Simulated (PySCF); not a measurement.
Gas-phase reaction: 3 AlCl2OH → Al(OH)3 + 2 AlCl3

Energies from PySCF, thermal terms from the rigid-rotor harmonic-oscillator model, ideal gas at 1 bar. † marks an energy on the PBE0/def2-TZVP geometry and frequencies; other levels use their own. CCSD(T) freezes the core. 6-31G* has spherical d functions here. All species are closed-shell singlets. B3LYP is the form with VWN-RPA correlation. AlCl2OH, Al(OH)3: computed as isolated molecules; such fragments, hydroxides, amides, oligomers or adducts are transient or little studied in the gas. CCSD(T) isn't extrapolated to the basis-set limit; its ΔH°(298 K) is 7.3 kJ in def2-SVP and 10.0 kJ in def2-TZVPP. The harmonic model lacks anharmonicity and excited electronic states, which grow with temperature; levels with a mode under 35 cm⁻¹ are left out.

| level | ΔE electronic, kJ | ΔH°(298 K), kJ | ΔS°(298 K), J/K | ΔG°(1600 K), kJ |
|---|---|---|---|---|
| B3LYP/6-31G* | 17 | 17 | -39 | 78 |
| B3LYP/def2-TZVP† | 10 | 10 | -38 | 72 |
| BLYP/def2-TZVP† | 10 | 10 | -38 | 72 |
| CCSD(T)/def2-TZVPP† | 10 | 10 | -38 | 71 |
| HF/6-31G* | 15 | 16 | -40 | 81 |
| HF/def2-TZVP† | 12 | 12 | -38 | 74 |
| PBE/def2-SVP | 12 | 12 | -38 | 73 |
| r2SCAN/def2-TZVP† | 11 | 11 | -38 | 73 |
| LDA/def2-TZVP† | 10 | 10 | -38 | 71 |
ΔH° is lowest at LDA/def2-TZVP† and highest at B3LYP/6-31G*. No reference value is set beside these.
